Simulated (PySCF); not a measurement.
Gas-phase reaction: SeF₄ + H₂ = H₂Se + 2 F₂

Energies from PySCF, thermal terms from the rigid-rotor harmonic-oscillator model, ideal gas at 1 bar. † marks an energy on the PBE0/def2-TZVP geometry and frequencies; other levels use their own. 6-31G* has spherical d functions here. All species are closed-shell singlets. B3LYP is the form with VWN-RPA correlation. Se: all electrons, no relativistic terms.

```
level               ΔH°(298 K), kJ
------------------  --------------
B3LYP/6-31G*            (withheld)
BLYP/def2-TZVP†                782
r2SCAN/def2-TZVP†              833
ωB97M-V/def2-TZVP†      (withheld)
ωB97X-V/def2-TZVP†             809
```

Task: Complete the blanks.

Result: 
- B3LYP/6-31G*, ΔH°(298 K), kJ: 745
- ωB97M-V/def2-TZVP†, ΔH°(298 K), kJ: 812
